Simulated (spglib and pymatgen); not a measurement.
Space group R3m, hexagonal axes (No. 160); a = b = 4.299 Å, c = 23.834 Å, α = β = 90.00°, γ = 120.00°

```csv
atom,site,symmetry,x,y,z
Na,3a,3m,0.0000,0.0000,0.9927
Cu,3a,3m,0.0000,0.0000,0.1394
Cu,3a,3m,0.0000,0.0000,0.8644
Cu,3a,3m,0.0000,0.0000,0.4584
Te,3a,3m,0.0000,0.0000,0.2453
Te,3a,3m,0.0000,0.0000,0.7484
```

List the spots of the zero-order Laue zone for the beam along [111].

one of each Friedel pair, out to 0.82 1/Å (kinematic intensities, thin crystal, no double diffraction; above 0.5 % of the strongest):

```tsv
hkl	g (1/Å)	d (Å)	I (%)
0 1 -1	0.272	3.679	9.9
0 2 -2	0.544	1.839	30
3 -2 -1	0.712	1.405	2.0
3 -1 -2	0.716	1.398	16
3 -3 0	0.806	1.241	100
3 0 -3	0.816	1.226	10.0
0 3 -3	0.816	1.226	10.0
```

The structure is the DFT-relaxed one (GGA, GGA+U or r2SCAN) of Materials Project entry mp-504928. Worked out with spglib and pymatgen to 0.01 Å.
